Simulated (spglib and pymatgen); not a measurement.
## ZrB$_{4}$Ir$_{3}$: one structure

Space group P6₃/m (No. 176); a = b = 7.606 Å, c = 3.526 Å, α = β = 90.00°, γ = 120.00°

| atom | site | symmetry | x | y | z |
|---|---|---|---|---|---|
| Zr | 2c | -6.. | 0.3333 | 0.6667 | 0.2500 |
| B | 6h | m.. | 0.6034 | 0.0508 | 0.2500 |
| B | 2b | -3.. | 0.0000 | 0.0000 | 0.0000 |
| Ir | 6h | m.. | 0.3315 | 0.0743 | 0.2500 |

### Question
Which reflections appear in the electron diffraction pattern down [010]?

### Answer
one of each Friedel pair, out to 0.95 1/Å (kinematic intensities, thin crystal, no double diffraction; above 0.5 % of the strongest):

```
hkl     g (1/Å)  d (Å)  I (%)
------  -------  -----  -----
200       0.304  3.294    7.5
201       0.415  2.407     51
2 0 -1    0.415  2.407     51
300       0.455  2.196     46
002       0.567  1.763    100
202       0.643  1.554    6.2
2 0 -2    0.643  1.554    6.2
302       0.727  1.375     14
3 0 -2    0.727  1.375     14
500       0.759  1.317    8.2
501       0.810  1.234     29
5 0 -1    0.810  1.234     29
203       0.903  1.107     11
2 0 -3    0.903  1.107     11
502       0.948  1.055    6.9
5 0 -2    0.948  1.055    6.9
```

Structure: Materials Project mp-1190085, relaxed with DFT. Worked out with spglib and pymatgen to 0.01 Å.
